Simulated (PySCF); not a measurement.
Gas-phase reaction: 2 InCl + 3 InHCl2 ⇌ 4 InCl2 + InH3

Method: PySCF energies (xtb for GFN2) plus ideal-gas RRHO corrections (1 bar). † marks an energy on the PBE0/def2-TZVP geometry and frequencies; other levels use their own. CCSD(T) freezes the core. Open shells (unrestricted): InCl2 (multiplicity 2); the rest are closed-shell singlets. GFN2 has no spin-polarisation term. B3LYP is the form with VWN-RPA correlation. In: scalar-relativistic def2 core potential, no spin-orbit coupling. InHCl2, InCl2, InH3: computed as isolated molecules; such fragments, hydroxides, amides, oligomers or adducts are transient or little studied in the gas. CCSD(T) isn't extrapolated to the basis-set limit.

| level | ΔH°(298 K), kJ |
|---|---|
| B3LYP/def2-TZVP† | 385 |
| CCSD(T)/def2-SVP† | (withheld) |
| GFN2-xTB | (withheld) |
| M06-2X/def2-TZVP† | (withheld) |
| PBE/def2-SVP | 361 |
| PBE/def2-TZVP† | 371 |
| r2SCAN/def2-TZVP† | 362 |

Question: Complete the blanks.

Answer: 
- CCSD(T)/def2-SVP†, ΔH°(298 K), kJ: 394
- GFN2-xTB, ΔH°(298 K), kJ: 348
- M06-2X/def2-TZVP†, ΔH°(298 K), kJ: 369
